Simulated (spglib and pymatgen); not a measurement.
Film: BaSr4, R-3m, hexagonal axes (No. 166), a = b = 4.3013 Å, c = 52.8982 Å, α = β = 90.00°, γ = 120.00°.

Substrate: Ge, Fd-3m, origin choice 1 (No. 227), a = b = c = 5.6749 Å, α = β = γ = 90.00°; face (001).

Problem. How well do low-index faces of BaSr4 match Ge (001)? Give a small common cell within about 3 % in length and 1 % in angle.

Solution. This is not unique; one that fits is lattice matching after Zur and McGill, cells up to 250 Å², about 3 % in length and 1 % in angle, strain as put on the film; geometry alone, chemistry at the interface ignored.

```
film face  film meshes  substrate meshes  area (Å²)  side 1 (Å)  side 2 (Å)  angle (°)  strain 1 (%)  strain 2 (%)
---------  -----------  ----------------  ---------  ----------  ----------  ---------  ------------  ------------
(001)               15                15      241.5       12.69       20.06       71.6          -1.7          +1.8
(100)             none                 –          –           –           –          –             –             –
(110)             none                 –          –           –           –          –             –             –
(012)             none                 –          –           –           –          –             –             –
```

Ge: The structure is the DFT-relaxed one (GGA, GGA+U or r2SCAN) of Materials Project entry mp-32.

The structure is the DFT-relaxed one (GGA, GGA+U or r2SCAN) of Materials Project entry mp-1227650. Worked out with spglib and pymatgen to 0.01 Å.
